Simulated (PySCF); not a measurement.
Gas-phase reaction: In(CH₃)₂NH₂ + 3 C₃H₈ ⇌ In(CH₃)₃.NH₃ + 2 C₄H₁₀ (isobutane)

Energies from PySCF, thermal terms from the rigid-rotor harmonic-oscillator model, ideal gas at 1 bar. † marks an energy on the PBE0/def2-TZVP geometry and frequencies. MP2 and CCSD(T) freeze the core. All species are closed-shell singlets. In: scalar-relativistic def2 core potential, no spin-orbit coupling. Adducts (In(CH₃)₃.NH₃) have no counterpoise correction, and HF, PBE, BLYP, B3LYP and PBE0 lack dispersion. In(CH₃)₂NH₂, In(CH₃)₃.NH₃: computed as isolated molecules; such fragments, hydroxides, amides, oligomers or adducts are transient or little studied in the gas. MP2 isn't extrapolated to the basis-set limit. CCSD(T) isn't extrapolated to the basis-set limit.

| level | ΔH°(298 K), kJ |
|---|---|
| BLYP/def2-TZVP† | 7 |
| CCSD(T)/def2-SVP† | … |
| M06-2X/def2-TZVP† | … |
| MP2/def2-SVP† | -54 |
| r2SCAN/def2-TZVP† | -32 |
| LDA/def2-TZVP† | … |
| ωB97M-V/def2-TZVP† | -40 |
| ωB97X-V/def2-TZVP† | … |

Complete the blanks.


- CCSD(T)/def2-SVP†, ΔH°(298 K), kJ: -50
- M06-2X/def2-TZVP†, ΔH°(298 K), kJ: -36
- LDA/def2-TZVP†, ΔH°(298 K), kJ: -54
- ωB97X-V/def2-TZVP†, ΔH°(298 K), kJ: -35
